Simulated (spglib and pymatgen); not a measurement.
Space group P-1 (No. 2); a = 6.623 Å, b = 6.629 Å, c = 7.558 Å, α = 89.95°, β = 67.90°, γ = 60.46°

| atom | site | symmetry | x | y | z |
|---|---|---|---|---|---|
| Nb | 2i | 1 | 0.1262 | 0.1251 | 0.9996 |
| S | 2i | 1 | 0.2021 | 0.7610 | 0.1283 |
| S | 2i | 1 | 0.8607 | 0.0542 | 0.2989 |
| Br | 2i | 1 | 0.2384 | 0.4202 | 0.7731 |
| Br | 2i | 1 | 0.3536 | 0.1742 | 0.2269 |

Generate every atomic position in the conventional cell.

10 atoms, in fractional coordinates:

| atom | x | y | z |
|---|---|---|---|
| Nb | 0.1262 | 0.1251 | 0.9996 |
| Nb | 0.8738 | 0.8749 | 0.0004 |
| S | 0.2021 | 0.7610 | 0.1283 |
| S | 0.7979 | 0.2390 | 0.8717 |
| S | 0.1393 | 0.9458 | 0.7011 |
| S | 0.8607 | 0.0542 | 0.2989 |
| Br | 0.2384 | 0.4202 | 0.7731 |
| Br | 0.7616 | 0.5798 | 0.2269 |
| Br | 0.3536 | 0.1742 | 0.2269 |
| Br | 0.6464 | 0.8258 | 0.7731 |

Structure: Materials Project mp-1079487, relaxed with DFT. Worked out with spglib and pymatgen to 0.01 Å.
